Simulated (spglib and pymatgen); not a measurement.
Space group P6₃/mmc (No. 194); a = b = 3.290 Å, c = 14.931 Å, α = β = 90.00°, γ = 120.00°

| atom | site | symmetry | x | y | z |
|---|---|---|---|---|---|
| Zr | 4f | 3m. | 0.3333 | 0.6667 | 0.0838 |
| In | 2d | -6m2 | 0.6667 | 0.3333 | 0.2500 |
| N | 2a | -3m. | 0.0000 | 0.0000 | 0.0000 |

Task: Describe the stacking of atomic layers parallel to (110) and the surface mesh of an ideal cut.

Result: Surface mesh 5.699 Å × 14.931 Å, angle 90.0°, area 85.09 Å². The stacking repeats (up to a lateral shift) every 1.645 Å. Layers (atoms within 0.1 Å grouped), per mesh:

```csv
layer,height (Å),atoms,gap to next (Å)
1,0.00,N2 In2 Zr4,1.65
```

Coordinates from mp-1084767 of the Materials Project (computed, not measured). Analysis: spglib and pymatgen, 0.01 Å.
